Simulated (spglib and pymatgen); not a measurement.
```cif
data_Bi10Cu4Rb6S20
_chemical_formula_sum 'Rb6 Cu4 Bi10 S20'
_space_group_name_H-M_alt 'Pnnm'
_space_group_IT_number 58
_space_group_name_Hall '-P 2 2n'
_cell_length_a 14.79201
_cell_length_b 18.02878
_cell_length_c 4.08039
_cell_angle_alpha 90.000
_cell_angle_beta 90.000
_cell_angle_gamma 90.000
loop_
_space_group_symop_operation_xyz
  'x, y, z'
  '-x, -y, -z'
  '-x, -y, z'
  'x, y, -z'
  'x+1/2, -y+1/2, -z+1/2'
  '-x+1/2, y+1/2, z+1/2'
  '-x+1/2, y+1/2, -z+1/2'
  'x+1/2, -y+1/2, z+1/2'
loop_
_atom_site_label
_atom_site_type_symbol
_atom_site_symmetry_multiplicity
_atom_site_Wyckoff_symbol
_atom_site_fract_x
_atom_site_fract_y
_atom_site_fract_z
_atom_site_occupancy
Rb1 Rb 4 g 0.47600 0.25150 0.00000 1
Rb2 Rb 2 c 0.00000 0.50000 0.00000 1
Cu1 Cu 4 g 0.22000 0.24500 0.00000 1
Bi1 Bi 4 g 0.73760 0.10520 0.00000 1
Bi2 Bi 4 g 0.21550 0.09350 0.50000 1
Bi3 Bi 2 a 0.00000 0.00000 0.00000 1
S1 S 4 g 0.09560 0.13670 0.00000 1
S2 S 4 g 0.12780 0.35030 0.00000 1
S3 S 4 g 0.32960 0.03260 0.00000 1
S4 S 4 g 0.38070 0.44500 0.00000 1
S5 S 4 g 0.20380 0.72810 0.00000 1
```

### Question
How many optical modes are there at Γ, of which symmetry, and which show in IR and Raman spectra?

### Answer
Point group mmm, 40 atoms in the primitive cell, 120 modes. Γ = 18Ag + 18B1g + 9B2g + 9B3g + 11Au + 11B1u + 22B2u + 22B3u. Acoustic: B1u + B2u + B3u. IR active: 10B1u + 21B2u + 21B3u. Raman active: 18Ag + 18B1g + 9B2g + 9B3g. Silent: 11Au. (Labels as in phonopy's character tables, standard setting.)

Coordinates from mp-555113 of the Materials Project (computed, not measured). Analysis: spglib and pymatgen, 0.01 Å.
